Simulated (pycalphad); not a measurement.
CALPHAD calculation (pycalphad, COST 507 light-alloy database (1999)), 1 atm. These are 1990s assessments: newer ones move some temperatures and phases. Amounts are mole fractions of atoms.

Task: Give the equilibrium state of Fe-74.2Al (at.%) at 940 K.

Result: 
```
T = 940.00 K, P = 101325 Pa, N = 1 mol of atoms
G = -63035 J/mol, H = -10904 J/mol, S = 55.46 J/(mol K)  (SER reference)
chemical potentials (J/mol): Fe -89788, Al -53732
phase             fraction      x(Fe)      x(Al)
AL13FE4             0.7186     0.2471     0.7529
AL5FE2              0.2814     0.2857     0.7143
```

Database names, with the compositions (at.%) that they take in these runs: AL13FE4: Al 75 Fe 25; AL5FE2: Al 71 Fe 29.
